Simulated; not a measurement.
# How Sr2PH (model structure) absorbs and reflects light

What colour and refractive index does Sr2PH (model structure) have at this level of theory? The cell was made here by substitution or stacking, whether or not such a phase is known. It was built so: All Ba replaced by Sr and N replaced by P in the R-3m structure of Ba2HN.

Calculated with an electronic-structure code; DFT, PBE, plane-wave PAW, default files, scalar-relativistic, independent-particle optical response without local fields.

Report form: the programs' logs are mostly left out.

## Step 1: Starting point

It takes space group R-3m (No. 166, trigonal). Conventional cell: a = 3.999 Å, b = 3.999 Å, c = 20.354 Å, α = 90.00°, β = 90.00°, γ = 120.00°. Sr has 3 P at 2.75 Å nearest. Nearest to P lie 6 Sr at 2.75 Å. H has 6 Sr at 2.99 Å nearest. All Ba replaced by Sr and N replaced by P in the R-3m structure of Ba2HN. Farther neighbours are not listed.

## Step 2: Relaxation

Spectra hang on bond lengths, so the cell is first brought to its minimum.

This step: DFT, PBE, plane-wave PAW, default files, scalar-relativistic, relaxation.

The input, input.yaml:

```yaml
crystal:
  lattice:
    - [1.9993782, 1.15434154, 6.78477519]
    - [-1.9993782, 1.15434154, 6.78477519]
    - [0.0, -2.30868308, 6.78477519]
  atoms:
    - { symbol: Sr, position: [0.75996, 0.75996, 0.75996] }
    - { symbol: Sr, position: [0.24004, 0.24004, 0.24004] }
    - { symbol: P, position: [0.5, 0.5, 0.5] }
    - { symbol: H, position: [0.0, 0.0, 0.0] }
kpoints:
  mp_grid: { grid: [7, 7, 7] }
scf:
  occupations: { method: fermi_dirac, width: 0.05 }
hamiltonian:
  xc: pbe
  pseudopotentials: { kind: paw }
output:
  forces: true
  stress: true
relax:
  f_tol: 0.02
  max_steps: 50
  cell: {}
```

The run is started by

```console
dft run input.yaml --threads 2 --pin off --max-ram 5120MiB --backend cpu --events-out ev --progress --plain --runs-dir out
```

The job ended after 22 s (2 threads of Intel Xeon Platinum 8488C (Sapphire Rapids), shared host; peak memory 0.43 GiB; 38 s of CPU time).

The steps of the relaxation:

```csv
step,energy less that of the first step (eV),largest force component (eV/Å),pressure (GPa),volume (Å³)
1,0.0000,2.1367,11.69,93.95
2,-0.6148,0.5409,1.33,102.47
3,-0.8046,0.0573,0.27,108.18
4,-0.8118,0.0474,0.01,108.35
5,-0.8142,0.0167,-0.08,107.77
6,-0.8146,0.0041,0.02,107.12
7*,-0.8197,0.0039,0.07,107.12
8,-0.8198,0.0009,0.00,107.28
9*,-0.8198,0.0009,0.00,107.28
```

Relaxation steps marked * repeat the geometry before them on a plane-wave basis chosen anew for their cell, so energy and pressure can jump there.

The run keeps the 12 symmetry operations that it works with, so distortions that break them were not tested.

```csv
"conventional cell, symmetrised",before,after,change
a (Å),3.999,4.383,+9.6 %
b (Å),3.999,4.383,+9.6 %
c (Å),20.354,19.346,-5.0 %
volume (Å³/atom),23.49,26.82,+14.2 %
```

The atoms that moved most (Å, as changes of fractional coordinates times the final cell):

| atom | dx | dy | dz | length |
| --- | --- | --- | --- | --- |
| Sr1 | 0.000 | 0.000 | -0.145 | 0.145 |
| Sr2 | 0.000 | 0.000 | 0.145 | 0.145 |

The relaxation ends with a largest force component of 9.0e-4 eV/Å and a pressure of 0.00 GPa.

## Step 3: Ground state and bands

The self-consistent density comes first; it also tells whether there is a gap, which decides the occupations and the need for a Drude term.

This step: DFT, PBE, plane-wave PAW, default files, scalar-relativistic, ground state.

The input, input.yaml:

```yaml
crystal:
  lattice:
    - [2.1913984279, 1.2652044722, 6.4486217468]
    - [-2.1913984279, 1.2652044722, 6.4486217468]
    - [0.0, -2.5304089445, 6.4486217468]
  atoms:
    - { symbol: Sr, position: [0.7524664158, 0.7524664158, 0.7524664158] }
    - { symbol: Sr, position: [0.2475335842, 0.2475335842, 0.2475335842] }
    - { symbol: P, position: [0.5, 0.5, 0.5] }
    - { symbol: H, position: [0.0, 0.0, 0.0] }
kpoints:
  mp_grid: { grid: [6, 6, 6] }
  band_path:
    path:
      - [[0.0, 0.0, 0.0], [0.5, 0.0, 0.0], [0.5, 0.19232901, -0.19232901]]
      - [[0.80767099, 0.5, 0.19232901], [0.5, 0.5, 0.5], [0.0, 0.0, 0.0], [0.34616451, 0.0, -0.34616451]]
      - [[0.65383549, 0.34616451, 0.0], [0.5, 0.5, 0.0], [0.65383549, 0.65383549, 0.19232901], [0.5, 0.5, 0.5]]
      - [[0.5, 0.0, 0.0], [0.80767099, 0.34616451, 0.34616451]]
    npoints: 7
scf:
  occupations: { method: fermi_dirac, width: 0.05 }
  n_extra_bands: 8
hamiltonian:
  xc: pbe
  pseudopotentials: { kind: paw }
output:
  forces: true
  stress: true
  populations: true
  write_bands: true
  write_density: true
  write_potential: true
  elf: true
  volumetric_format: npy
```

The job ended after 3.8 s (2 threads; peak memory 0.43 GiB).

Read-outs, printed or worked out from the files:

```
free energy                  : -7863.2197 eV
Fermi energy                 : 6.115 eV
gap by band count            : 1.345 eV
electrons                    : 26
symmetry operations          : 12
pressure                     : -0.004415 GPa
volume                       : 107.3 Å³
gap on the path              : 1.345 eV
least direct gap on the path : 1.417 eV
```

There is a gap, 1.35 eV on the path, so no carriers' term is needed. The cell is left with a pressure of 0.0 GPa after its relaxation.

Electronic bands along the path, in eV, zero at the Fermi level; v1 is the highest filled band, c1 the lowest empty one:

| point | v4 | v3 | v2 | v1 | c1 | c2 | c3 | c4 |
| --- | --- | --- | --- | --- | --- | --- | --- | --- |
| Γ | -3.59 | -2.26 | -0.81 | -0.81 | 2.69 | 2.69 | 3.27 | 3.95 |
| 0.57 of the way | -3.51 | -1.70 | -1.31 | -0.80 | 1.40 | 1.90 | 3.09 | 3.42 |
| L | -3.22 | -1.88 | -1.22 | -0.81 | 0.61 | 1.67 | 3.37 | 3.39 |
| 0.57 of the way | -3.07 | -1.82 | -1.33 | -1.19 | 0.91 | 2.19 | 2.21 | 4.21 |
| B1 | -3.02 | -1.77 | -1.60 | -1.16 | 1.22 | 1.79 | 3.02 | 3.23 |
| jump to B | -3.02 | -1.77 | -1.60 | -1.16 | 1.22 | 1.79 | 3.02 | 3.23 |
| 0.43 of the way | -3.51 | -1.71 | -1.31 | -0.90 | 1.57 | 1.69 | 3.17 | 3.26 |
| Z | -4.20 | -0.98 | -0.74 | -0.74 | 1.78 | 2.92 | 2.92 | 3.21 |
| 0.43 of the way | -4.01 | -1.50 | -0.77 | -0.77 | 2.46 | 2.89 | 2.89 | 3.15 |
| Γ | -3.59 | -2.26 | -0.81 | -0.81 | 2.69 | 2.69 | 3.27 | 3.95 |
| 0.57 of the way | -3.43 | -1.46 | -1.46 | -0.98 | 1.29 | 1.84 | 2.63 | 3.87 |
| X | -3.01 | -1.76 | -1.60 | -1.17 | 1.16 | 1.86 | 2.89 | 3.35 |
| jump to Q | -3.01 | -1.76 | -1.60 | -1.17 | 1.16 | 1.86 | 2.89 | 3.35 |
| 0.57 of the way | -3.07 | -2.27 | -1.20 | -1.03 | 1.15 | 1.88 | 3.15 | 3.67 |
| F | -3.09 | -2.40 | -1.21 | -0.84 | 1.02 | 1.91 | 3.60 | 4.04 |
| 0.43 of the way | -3.09 | -2.38 | -1.22 | -0.83 | 1.03 | 1.85 | 3.60 | 3.97 |
| P1 | -3.11 | -2.31 | -1.24 | -0.83 | 1.07 | 1.68 | 3.61 | 3.76 |
| 0.43 of the way | -3.65 | -1.64 | -1.26 | -0.78 | 1.49 | 1.81 | 3.29 | 3.47 |
| Z | -4.20 | -0.98 | -0.74 | -0.74 | 1.78 | 2.92 | 2.92 | 3.21 |
| jump to L | -3.22 | -1.88 | -1.22 | -0.81 | 0.61 | 1.67 | 3.37 | 3.39 |
| 0.43 of the way | -3.19 | -2.00 | -1.24 | -0.81 | 0.78 | 1.63 | 3.39 | 3.46 |
| P | -3.11 | -2.31 | -1.24 | -0.83 | 1.07 | 1.68 | 3.61 | 3.76 |

Valence density in the ac plane of the conventional cell at fractional y = 0.000, with atoms of Sr and P and H within 0.2 Å of it. It is the smooth field of the valence electrons, not physical close to the nuclei.

Ten steps, logarithmic in the rise over the least value, from '0' (0.0 e/Å³) to '9' (2.4 e/Å³), each cell a mean:
```
65421000012346
11111233321111
00012344432100
11223445443211
76533444433456
99863222234799
99852111114689
43211111111234
00000122110000
22111233321112
55543333333455
56764322245676
66654322235676
54433333333345
11111233211111
00000112110000
65421111111346
99863111124799
99863333334799
54333444443345
01123444433210
00012344332100
22111223211122
76421000012357
```

Electrostatic potential energy in the ac plane of the conventional cell at fractional y = 0.000, with atoms of Sr and P and H within 0.2 Å of it. With pseudopotentials it is smooth inside the atoms' cores, unlike the true potential.

Values in eV, 24 rows by 14 columns, each cell a mean:
```
 -6   4   8   8   7   6   6   5   6   7   8   9   7  -1
  9   9   8   7   6   4   3   3   3   5   7   8   9   9
  9   9   9   8   7   5   4   4   5   6   7   8   9   9
  8   8   9   9   9   8   7   7   7   8   9   9   8   8
 -9  -4   1   5   7   8   9   9   9   8   7   4  -1  -7
-63 -59 -31  -5   4   7   9   9   8   6   1 -14 -48 -62
-51 -43 -19  -2   4   7   8   8   8   6   2  -8 -32 -48
  0   2   3   5   7   8   8   8   8   7   6   4   3   1
  7   7   7   7   7   7   7   7   7   7   7   7   7   7
  9   9   8   7   6   4   3   3   4   5   7   8   9   9
  2   4   7   8   7   5   4   3   4   6   7   7   6   3
-54 -41 -14   3   8   8   8   8   8   8   6  -3 -27 -50
-42 -30  -9   4   8   8   7   7   8   8   7   0 -19 -38
  6   7   8   8   6   5   3   3   4   5   7   8   8   7
  9   9   8   7   6   5   4   3   4   5   7   8   8   9
  7   7   7   7   7   7   7   7   7   7   7   7   7   7
 -5  -2   1   4   6   8   8   8   8   7   5   3   0  -4
-61 -54 -27  -4   3   7   8   8   8   5   1 -12 -42 -58
-57 -50 -24  -3   4   7   9   9   8   6   2 -10 -38 -54
 -1   1   4   7   8   8   8   8   8   8   8   6   3   0
  9   9   9   9   8   8   7   7   7   8   9   9   9   9
  9   9   8   8   6   5   3   3   4   6   7   8   9   9
  9   9   9   8   6   5   3   3   4   5   7   8   9   9
-18   0   8   9   8   7   6   6   6   7   8   9   6  -8
```

## Step 4: Spectrum

With the density converged, the vertical transitions are summed over the zone.

This step: DFT, PBE, plane-wave PAW, default files, scalar-relativistic, independent-particle optical response without local fields.

input.yaml, the sections that differ from step 3:

```yaml
kpoints:
  mp_grid: { grid: [6, 6, 6] }
scf:
  occupations: { method: fixed }
output:
  optics:
    e_range: [0, 30]
    de: 0.05
    sigma: 0.1
    nscf_kmesh: { grid: [8, 8, 8] }
    bands: auto
# crystal, hamiltonian: as in step 3
```

Run time: 47 s. Hardware: 2 threads; peak memory 1.1 GiB.

Read-outs, printed or worked out from the files:

- electronic dielectric constant ε∞, mean over x, y and z (by symmetry where fewer were run): 7.101
- absorption onset, first axis (α over 10⁴ cm⁻¹, or the direct gap if that lies higher): 1.716 eV
- main peak of Im epsilon, first axis: 2.670 eV
- photocurrent from vertical transitions in a film 500 nm thick on a perfect mirror (two passes), AM1.5G, no front reflection, all carriers collected: 23.44 mA/cm²
- least direct gap on the mesh: 1.417 eV
- bands summed: 67
- spectra valid up to: 28.79 eV
- program's estimate of the k-sum error in Im epsilon: 0.33 %
- electrons in the f-sum: 23.43

The Im ε has structure finer than the step of the table below, so its rows give means over 0.5 eV, whole bins alone (the curve runs from 0 to 27.1 eV). Peaks (eV: height): E ∥ x or y 2.65: 9.71, 4.15: 8.39, 6.50: 6.92, 22.55: 2.64, 23.90: 2.58; E ∥ z 2.70: 16.1, 24.00: 2.59.

Im ε against photon energy; means over each step:

```
photon energy (eV)  E ∥ x or y   E ∥ z
               1.0      1.9e-5       0
               1.5      0.0873  0.0538
               2.0        3.30    4.15
               2.5        7.42    13.1
               3.0        5.89    12.0
               3.5        4.33    5.05
               4.0        7.45    4.20
               4.5        6.78    4.48
               5.0        6.47    4.43
               5.5        5.18    3.99
               6.0        5.08    4.36
               6.5        5.99    3.36
               7.0        3.36    3.02
               7.5        3.11    2.90
               8.0        2.42    3.00
               8.5        1.68    1.89
               9.0        1.00    1.37
               9.5       0.911   0.989
              10.0        1.00    1.08
              10.5       0.853   0.968
              11.0       0.679    1.21
              11.5       0.586   0.786
              12.0       0.456   0.441
              12.5       0.400   0.388
              13.0       0.382   0.345
              13.5       0.410   0.328
              14.0       0.317   0.249
              14.5       0.168   0.201
              15.0       0.146   0.207
              15.5       0.103   0.143
              16.0      0.0746   0.115
              16.5      0.0579  0.0703
              17.0      0.0467  0.0664
              17.5      0.0560  0.0634
              18.0       0.312   0.319
              18.5       0.802    1.12
              19.0       0.909    1.61
              19.5       0.690   0.939
              20.0       0.926    1.03
              20.5        1.02    1.15
              21.0        1.09    1.06
              21.5        1.24    1.09
              22.0        1.57    1.36
              22.5        2.34    1.73
              23.0        1.94    1.62
              23.5        1.47    1.48
              24.0        2.30    2.38
              24.5       0.731    1.01
              25.0       0.348   0.497
              25.5       0.256   0.276
              26.0       0.291   0.365
              26.5       0.339   0.344
```

Re ε against photon energy:

| photon energy (eV) | E ∥ x or y | E ∥ z |
| --- | --- | --- |
| 0 | 6.82 | 7.66 |
| 1 | 7.41 | 8.46 |
| 2 | 10.1 | 15.0 |
| 3 | 3.73 | -0.147 |
| 4 | 5.50 | 2.04 |
| 5 | 0.320 | 0.908 |
| 6 | 0.948 | 0.331 |
| 7 | -1.68 | -0.0126 |
| 8 | -1.59 | -0.139 |
| 9 | -0.812 | -0.528 |
| 10 | -0.185 | 0.0279 |
| 11 | -0.0112 | 0.0489 |
| 12 | 0.217 | 0.144 |
| 13 | 0.467 | 0.454 |
| 14 | 0.485 | 0.589 |
| 15 | 0.751 | 0.831 |
| 16 | 0.960 | 1.01 |
| 17 | 1.26 | 1.35 |
| 18 | 1.91 | 2.19 |
| 19 | 1.71 | 1.90 |
| 20 | 1.74 | 1.44 |
| 21 | 1.45 | 1.15 |
| 22 | 1.41 | 1.25 |
| 23 | 0.136 | 0.566 |
| 24 | -0.456 | -0.100 |
| 25 | -0.306 | -0.419 |
| 26 | 0.262 | 0.208 |
| 27 | 0.299 | 0.240 |

The reflectivity at normal incidence has structure finer than the step of the table below, so its rows give means over 1 eV, whole bins alone (the curve runs from 0 to 27.1 eV). Peaks (eV: height): E ∥ x or y 2.6: 35.6, 5.0: 34.8, 6.7: 45.2, 8.7: 44.8, 23.1: 19.9, 24.6: 54.4; E ∥ z 3.1: 46.8, 6.5: 28.6, 8.5: 41.2, 11.7: 27.5, 19.1: 11.4, 23.1: 13.1, 25.1: 44.1.

Table of reflectivity at normal incidence by photon energy; means over each step:

```
photon energy (eV)  E ∥ x or y (%)  E ∥ z (%)
                 1            21.7       24.2
                 2            29.1       35.1
                 3            27.4       43.8
                 4            29.3       24.4
                 5            30.3       23.6
                 6            29.4       26.4
                 7            38.4       23.5
                 8            38.9       29.9
                 9            38.5       30.7
                10            21.7       16.4
                11            19.0       16.5
                12            11.6       16.9
                13            4.83       5.16
                14            3.63       2.16
                15           0.792      0.549
                16          0.0838      0.108
                17           0.386      0.611
                18            2.89       4.21
                19            3.42       7.31
                20            3.73       4.18
                21            4.91       5.12
                22            8.34       6.76
                23            16.5       11.0
                24            29.3       24.8
                25            42.2       40.1
                26            12.5       14.6
```

(Part 1 of 2 ends here.)

[Logs are printed without paths, hosts, clocks, repeated set-up lines and the standing remarks that a program may print on its own settings, such as how far it seeks lower states.]

[Hosts, paths, dates, database ids (printed as entryN), source tags and the programs' standing remarks are cut or masked in the printed files.]
